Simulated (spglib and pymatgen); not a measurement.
A powder of Ho$_{5}$Co$_{2}$Bi is tetragonal.

Simulated powder pattern, Mo Kα, λ = 0.71073 Å (kinematic, ideal powder, no thermal factors, no anomalous dispersion; the 18 strongest lines at most, above 1 %, up to 2θ = 45°):

```tsv
2θ (°)	I/Imax (%)
12.48	47
13.84	70
14.91	98
15.38	27
15.84	83
17.20	100
18.87	46
23.12	24
24.13	15
24.42	20
24.72	27
25.92	47
28.96	46
30.28	19
30.80	16
32.97	25
33.88	15
36.78	15
```

Assign Miller indices and find the cell.

Centring I, a = 7.5137 Å, b = 7.5137 Å, c = 14.1868 Å, α = 90.00°, β = 90.00°, γ = 90.00°. Lines: 12.48° (211), 13.84° (114), 14.91° (213), 15.38° (220), 15.84° (204), 17.20° (310), 18.87° (215), 23.12° (008), 24.13° (413), 24.42° (420), 24.72° (404), 25.92° (334), 28.96° (318), 30.28° (514), 30.80° (523), 32.97° (600)+(525), 33.88° (428), 36.78° (624). The structure behind the pattern has space group I4/mcm (No. 140); the lines alone need not fix it.

The structure is the DFT-relaxed one (GGA, GGA+U or r2SCAN) of Materials Project entry mp-570022. Analysis: spglib and pymatgen, 0.01 Å.
